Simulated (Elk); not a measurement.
# Spin spirals in GdB by the generalised Bloch theorem, part 2 of 3

Spirals of any wavevector fit in the chemical cell when spin–orbit coupling is left out. What does E(q) of GdB say of its order and magnons?

Elk 11.2.3 (patched build); LDA (Perdew-Wang) with U = 6.70 eV, J = 0.70 eV on Gd f; all-electron APW+lo, Dirac cores, scalar-relativistic bands.

So far. Step 2 (Run at q = 0): After 25 cycles the largest moment stands at 7.43 μB.

The structure was built from a prototype and need not be the compound's stable phase.

## Step 3: One pass at q = (0.25, 0, 0.25)

One diagonalisation in the potential of q = 0; by the force theorem the spiral's energy is the band energy with the smearing's entropy term, less that of a like pass at q = 0. The total energy that such a pass prints is not self-consistent and is not used.

elk.in

```
tasks
  1

xctype
  3

rgkmax
  7.0

nempty
  14

swidth
  0.005

reducebf
  0.6

epsengy
  1e-06

maxscl
  1

lmaxi
  2

spinsprl
  .true.

spinpol
  .true.

vqlss
  0.250000 0.000000 0.250000

sppath
  './'

avec
  0.00000000000 4.73780795609 4.73780795609
  4.73780795609 0.00000000000 4.73780795609
  4.73780795609 4.73780795609 0.00000000000

atoms
  2
  'Gd.in'
  1
  0.0000000000 0.0000000000 0.0000000000   -0.000750 0.000000 0.000000
  'B.in'
  1
  0.5000000000 0.5000000000 0.5000000000   0.000000 0.000000 0.000000

ngridk
  8 8 8

dft+u
  1 1
  1 3 0.246220 0.025725
```

The run is started by

```console
> OMP_NUM_THREADS=4 elk
```

Numbers of over 12 decimals in the logs are rounded to 6 here.

Log:

```text
Warning(gndstate): forces or DFT+U at lmaxo under 8 : 6
  [figures from our tests cut]: type lmaxo 8 and lmaxapw 10

--- INFO.OUT ---
┌─────────────────────────┐
│ Elk code version 11.2.3 │
└─────────────────────────┘

All units are atomic (Hartree, Bohr, etc.)

┌──────────────────────────────────────────┐
│ Ground-state run resuming from STATE.OUT │
└──────────────────────────────────────────┘

Lattice vectors :
   0.000000000       4.737807956       4.737807956
   4.737807956       0.000000000       4.737807956
   4.737807956       4.737807956       0.000000000

Species : 1 (Gd)
 muffin-tin radius :    2.800000000
 atomic positions (lattice), magnetic fields (Cartesian) :
  1 :   0.00000000  0.00000000  0.00000000    0.00000000  0.00000000  0.00000000

Species : 2 (B)
 muffin-tin radius :    1.800000000
 atomic positions (lattice), magnetic fields (Cartesian) :
  1 :   0.50000000  0.50000000  0.50000000    0.00000000  0.00000000  0.00000000

Total number of atoms per unit cell :    2
Total muffin-tin volume :    116.3813470
 ratio of muffin-tin to unit cell volume :   0.5471684216

Spin treatment :
 spin-polarised
 global magnetic field (Cartesian) :    0.000000000       0.000000000       0.000000000
 non-collinear magnetisation
 spin-spiral state assumed
  q-vector (lattice)   :   0.2500000000       0.000000000      0.2500000000
  q-vector (Cartesian) :    0.000000000      0.3315449553       0.000000000
  q-vector length      :   0.3315449553

Number of Bravais lattice symmetries :    8
Number of crystal symmetries         :    8
Crystal has no inversion symmetry
Complex Hermitian eigensolver will be used

k-point grid :      8     8     8
k-point offset :    0.000000000       0.000000000       0.000000000
k-point set is reduced with full crystal symmetry group
Total number of k-points :      100

Muffin-tin radius times maximum |G+k| :    7.000000000
 using average radius
Maximum |G+k| for APW functions       :    3.043478261
Maximum (1/2)|G+k|²                   :    4.631379962
Maximum |G| for potential and density :    12.00000000
Constant for pseudocharge density :    8
 order of it for each species :   15  15
 order of it for pair densities of each species (exact exchange by exxq0 0: 15) :   14   4
Radial integration step length :    1

G-vector grid sizes :     27    27    27
Number of G-vectors :     6183

Maximum angular momentum used for
 APW functions            :    8
 outer part of muffin-tin :    6

Number of empty states         :     28
Total number of valence states :     78
Total number of core states    :     48

Third-order local-orbitals added for an l without core states : T
Total number of local-orbitals :     41

Exchange-correlation functional :      3     0     0
 Perdew-Wang/Ceperley-Alder, Phys. Rev. B 45, 13244 (1992)
 gradient requirement :    0
 local density approximation (LDA)

DFT+U calculation
 fully localised limit (FLL)
 see Phys. Rev. B 52, R5467 (1995)
 species : 1 (Gd), l = 3, U =   0.24622000, J =   0.02572500

Smearing type :    3
 Fermi-Dirac
Smearing width :   0.5000000000E-02
Effective electronic temperature (K) :    1578.875124

Mixing type :    3
 Broyden mixing, J. Phys. A: Math. Gen. 17, L317 (1984)

Potential read in from STATE.OUT

┌──────────────────────────────┐
│ Self-consistent loop started │
└──────────────────────────────┘

┌─────────────────┐
│ Loop number : 1 │
└─────────────────┘

Reached self-consistent loops maximum

Energies :
 Fermi                       :     0.302283
 sum of occupied eigenvalues :     -6947.6811704271
 electron kinetic            :      12313.950026282
 core electron kinetic       :      12098.400594926
 Coulomb                     :     -23365.633069548
 Coulomb potential           :     -18934.352858087
 nuclear-nuclear             :     -1033.7927218330
 electron-nuclear            :     -25749.707888887
 Hartree                     :      3417.8675411720
 Madelung                    :     -13898.456640504
 xc potential                :     -326.59992134223
 xc effective B-field        :    -0.674896
 external B-field            :      0.000000
 exchange                    :     -239.98267099027
 correlation                 :     -6.668990
 DFT+U                       :     0.765756
 electron entropic           :    -0.54333388040169E-02
 total energy                :     -11297.574381691
 (external B-field energy excluded from total)

Density of states at Fermi energy :    67.56064372
 (states/Hartree/unit cell)

Estimated indirect band gap :   0.1697914287E-03
 from k-point 85 to k-point 15
Estimated direct band gap   :   0.1057958270E-02
 at k-point 15

Charges :
 core                        :    48.00000000
 valence                     :    21.00000000
 interstitial                :    2.610636995
 muffin-tins (core leakage)
  species : 1 (Gd)
   atom 1                    :    62.52884474     (  0.5685908718E-05)
  species : 2 (B)
   atom 1                    :    3.860518262     (  0.7085861971E-04)
 total in muffin-tins        :    66.38936300
 total calculated charge     :    69.00006187
 total charge                :    69.00000000
 error                       :   0.6186807938E-04

Moments :
 interstitial                :   0.3866608277     -0.8393656976E-05 -0.4243154893E-05
 muffin-tins
  species : 1 (Gd)
   atom 1                    :    7.320183901     -0.2804857446E-03 -0.9726336454E-04
  species : 2 (B)
   atom 1                    :   0.2511979978     -0.8436545479E-05 -0.5738007316E-05
 total in muffin-tins        :    7.571381899     -0.2889222901E-03 -0.1030013719E-03
 total moment                :    7.958042727     -0.2973159471E-03 -0.1072445267E-03

┌──────────────────────────────┐
│ Self-consistent loop stopped │
└──────────────────────────────┘

Warning : forces or DFT+U at lmaxo under 8 : 6
```

Elapsed: 4.1 s, on 4 threads of Arm Neoverse V2, shared host; peak memory 0.18 GiB; 15 s of CPU time.

Numbers from this step:

| Property | Result |
| --- | --- |
| magnetization | 7.958, 0, 0 μB |
| final state | spiral |
| largest moment | 7.320 μB |

Moments of a spiral are printed for the first cell, in the frame that turns with it; over the crystal the turning parts cancel.

By that sum this spiral lies +92.8 meV a seeded atom from q = 0.

## Step 4: One pass at q = (0.5, 0, 0.5)

elk.in: that of step 3 with these lines changed.

```diff
@@ -34,3 +34,3 @@
 vqlss
-  0.250000 0.000000 0.250000
+  0.500000 0.000000 0.500000
```

The run is started by

```console
> OMP_NUM_THREADS=4 elk
```

Log:

```text
Warning(gndstate): forces or DFT+U at lmaxo under 8 : 6
  [figures from our tests cut]: type lmaxo 8 and lmaxapw 10

--- INFO.OUT ---
┌─────────────────────────┐
│ Elk code version 11.2.3 │
└─────────────────────────┘

All units are atomic (Hartree, Bohr, etc.)

┌──────────────────────────────────────────┐
│ Ground-state run resuming from STATE.OUT │
└──────────────────────────────────────────┘

Lattice vectors :
   0.000000000       4.737807956       4.737807956
   4.737807956       0.000000000       4.737807956
[...]
Moments :
 interstitial                :   0.2414373294     -0.1795039028E-05 -0.3440755677E-05
 muffin-tins
  species : 1 (Gd)
   atom 1                    :    7.251562839     -0.4552558351E-03 -0.1276051192E-03
  species : 2 (B)
   atom 1                    :   0.2001780106     -0.1084022941E-04 -0.7125235679E-05
 total in muffin-tins        :    7.451740850     -0.4660960645E-03 -0.1347303549E-03
 total moment                :    7.693178179     -0.4678911036E-03 -0.1381711106E-03

┌──────────────────────────────┐
│ Self-consistent loop stopped │
└──────────────────────────────┘

Warning : forces or DFT+U at lmaxo under 8 : 6

[key lines of the parts left out:]
total energy                :     -11297.572917540
```

Elapsed: 4.1 s, on 4 threads; peak memory 0.18 GiB.

Read from the output:

| Property | Result |
| --- | --- |
| magnetization | 7.693, 0, 0 μB |
| final state | spiral |
| largest moment | 7.252 μB |

By that sum this spiral lies +171.1 meV a seeded atom from q = 0.

## Step 5: Self-consistent at q = (0.5, 0.5, 0.75)

Letting the density relax at each wavevector costs more and lets the moment shrink where turning it is dear.

elk.in: that of step 4 with these lines changed.

```diff
@@ -22,3 +22,3 @@
 maxscl
-  1
+  100
 
@@ -34,3 +34,3 @@
 vqlss
-  0.500000 0.000000 0.500000
+  0.500000 0.500000 0.750000
```

The run is started by

```console
> OMP_NUM_THREADS=4 elk
```

Log:

```text
Warning(gndstate): forces or DFT+U at lmaxo under 8 : 6
  [figures from our tests cut]: type lmaxo 8 and lmaxapw 10

--- INFO.OUT ---
┌─────────────────────────┐
│ Elk code version 11.2.3 │
└─────────────────────────┘

All units are atomic (Hartree, Bohr, etc.)

┌──────────────────────────────────────────┐
│ Ground-state run resuming from STATE.OUT │
└──────────────────────────────────────────┘

Lattice vectors :
   0.000000000       4.737807956       4.737807956
   4.737807956       0.000000000       4.737807956
   4.737807956       4.737807956       0.000000000

Species : 1 (Gd)
 muffin-tin radius :    2.800000000
 atomic positions (lattice), magnetic fields (Cartesian) :
  1 :   0.00000000  0.00000000  0.00000000    0.00000000  0.00000000  0.00000000

Species : 2 (B)
 muffin-tin radius :    1.800000000
 atomic positions (lattice), magnetic fields (Cartesian) :
  1 :   0.50000000  0.50000000  0.50000000    0.00000000  0.00000000  0.00000000

Total number of atoms per unit cell :    2
Total muffin-tin volume :    116.3813470
 ratio of muffin-tin to unit cell volume :   0.5471684216

Spin treatment :
 spin-polarised
 global magnetic field (Cartesian) :    0.000000000       0.000000000       0.000000000
 non-collinear magnetisation
 spin-spiral state assumed
  q-vector (lattice)   :   0.5000000000      0.5000000000      0.7500000000
  q-vector (Cartesian) :   0.4973174329      0.4973174329      0.1657724776
  q-vector length      :   0.7225854776

Number of Bravais lattice symmetries :    2
Number of crystal symmetries         :    2
Crystal has no inversion symmetry
Complex Hermitian eigensolver will be used

k-point grid :      8     8     8
k-point offset :    0.000000000       0.000000000       0.000000000
k-point set is reduced with full crystal symmetry group
Total number of k-points :      288

Muffin-tin radius times maximum |G+k| :    7.000000000
 using average radius
Maximum |G+k| for APW functions       :    3.043478261
Maximum (1/2)|G+k|²                   :    4.631379962
Maximum |G| for potential and density :    12.00000000
Constant for pseudocharge density :    8
 order of it for each species :   15  15
 order of it for pair densities of each species (exact exchange by exxq0 0: 15) :   14   4
Radial integration step length :    1

G-vector grid sizes :     27    27    27
Number of G-vectors :     6183

Maximum angular momentum used for
 APW functions            :    8
 outer part of muffin-tin :    6

Number of empty states         :     28
Total number of valence states :     78
Total number of core states    :     48

Third-order local-orbitals added for an l without core states : T
Total number of local-orbitals :     41

Exchange-correlation functional :      3     0     0
 Perdew-Wang/Ceperley-Alder, Phys. Rev. B 45, 13244 (1992)
 gradient requirement :    0
 local density approximation (LDA)

DFT+U calculation
 fully localised limit (FLL)
 see Phys. Rev. B 52, R5467 (1995)
 species : 1 (Gd), l = 3, U =   0.24622000, J =   0.02572500

Smearing type :    3
 Fermi-Dirac
Smearing width :   0.5000000000E-02
Effective electronic temperature (K) :    1578.875124

Mixing type :    3
 Broyden mixing, J. Phys. A: Math. Gen. 17, L317 (1984)

Potential read in from STATE.OUT

┌──────────────────────────────┐
│ Self-consistent loop started │
└──────────────────────────────┘

[... earlier loops left out ...]

┌──────────────────┐
│ Loop number : 22 │
└──────────────────┘

Energies :
 Fermi                       :     0.299423
 sum of occupied eigenvalues :     -6947.6691596697
 electron kinetic            :      12313.959213965
 core electron kinetic       :      12098.404596236
 Coulomb                     :     -23365.644474354
 Coulomb potential           :     -18934.378637264
 nuclear-nuclear             :     -1033.7927218330
 electron-nuclear            :     -25749.703538416
 Hartree                     :      3417.8517858953
 Madelung                    :     -13898.455155722
 xc potential                :     -326.58632198104
 xc effective B-field        :    -0.663414
 external B-field            :      0.000000
 exchange                    :     -239.97527894230
 correlation                 :     -6.670733
 DFT+U                       :     0.764678
 electron entropic           :    -0.63977186460025E-02
 total energy                :     -11297.572992103
 (external B-field energy excluded from total)

Density of states at Fermi energy :    80.16259650
 (states/Hartree/unit cell)

Estimated indirect band gap :   0.1545757525E-04
 from k-point 166 to k-point 115
Estimated direct band gap   :   0.1063659626E-02
 at k-point 144

Charges :
 core                        :    48.00000000
 valence                     :    21.00000000
 interstitial                :    2.613086092
 muffin-tins (core leakage)
  species : 1 (Gd)
   atom 1                    :    62.52500035     (  0.5690121057E-05)
  species : 2 (B)
   atom 1                    :    3.861913563     (  0.7082208325E-04)
 total in muffin-tins        :    66.38691391
 total calculated charge     :    68.99987287
 total charge                :    69.00000000
 error                       :   0.1271340877E-03

Moments :
 interstitial                :   0.1683239433E-01  0.1008089666E-03 -0.2184941668E-03
 muffin-tins
  species : 1 (Gd)
   atom 1                    :    7.208900667     -0.3398300976E-04 -0.6802203922E-03
  species : 2 (B)
   atom 1                    :  -0.9171905903E-01  0.7532065878E-04 -0.1800468106E-03
 total in muffin-tins        :    7.117181608      0.4133764902E-04 -0.8602672028E-03
 total moment                :    7.134014002      0.1421466157E-03 -0.1078761370E-02

┌──────────────────────────────┐
│ Self-consistent loop stopped │
└──────────────────────────────┘

Warning : forces or DFT+U at lmaxo under 8 : 6

Wrote STATE.OUT
```

Wall time 3.8 min (4 threads); peak memory 0.25 GiB.

Read from the output:

* magnetization: 7.134, 0, -0.001079 μB
* final state: spiral
* largest moment: 7.209 μB

It lies 102 meV a seeded atom from q = 0, with a moment of 7.21 μB against 7.43 μB.

## Step 6: Self-consistent at q = (0, 0, 0)

elk.in: that of step 5 with these lines changed.

```diff
@@ -34,3 +34,3 @@
 vqlss
-  0.500000 0.500000 0.750000
+  0.000000 0.000000 0.000000
```

The run is started by

```console
> OMP_NUM_THREADS=4 elk
```

Log:

```text
Warning(gndstate): forces or DFT+U at lmaxo under 8 : 6
  [figures from our tests cut]: type lmaxo 8 and lmaxapw 10

--- INFO.OUT ---
┌─────────────────────────┐
│ Elk code version 11.2.3 │
└─────────────────────────┘

All units are atomic (Hartree, Bohr, etc.)

┌──────────────────────────────────────────┐
│ Ground-state run resuming from STATE.OUT │
└──────────────────────────────────────────┘

Lattice vectors :
   0.000000000       4.737807956       4.737807956
   4.737807956       0.000000000       4.737807956
[...]
Moments :
 interstitial                :   0.4940404307     -0.1356277115E-04 -0.2581938833E-05
 muffin-tins
  species : 1 (Gd)
   atom 1                    :    7.430587900     -0.1948452476E-03 -0.7092480915E-05
  species : 2 (B)
   atom 1                    :   0.2942805821     -0.7531339574E-05 -0.2646372482E-05
 total in muffin-tins        :    7.724868482     -0.2023765871E-03 -0.9738853397E-05
 total moment                :    8.218908913     -0.2159393583E-03 -0.1232079223E-04

┌──────────────────────────────┐
│ Self-consistent loop stopped │
└──────────────────────────────┘

Warning : forces or DFT+U at lmaxo under 8 : 6

Wrote STATE.OUT

[key lines of the parts left out:]
total energy                :     -11297.576751488
```

Elapsed: 4.1 s, on 4 threads; peak memory 0.17 GiB; 13 s of CPU time.

Read from the output:

```yaml
magnetization: 8.219, 0, 0 μB
final_state: ferromagnetic
largest_moment: 7.431 μB
```

It lies -0.00558 meV a seeded atom from q = 0, with a moment of 7.43 μB against 7.43 μB.

[end of part 2 of 3]

[Logs and program files are shortened in this print: banners, set-up blocks, solver, clock and traceback lines can be left out without a mark of their own.]

[Logs are printed without paths, hosts, clocks, repeated set-up lines and the standing remarks that a program may print on its own settings, such as how far it seeks lower states.]

[Hosts, paths, dates, database ids (printed as entryN), source tags and the programs' standing remarks are cut or masked in the printed files.]

[Where a cell is said to come from a database of computed structures, the database is the Materials Project.]
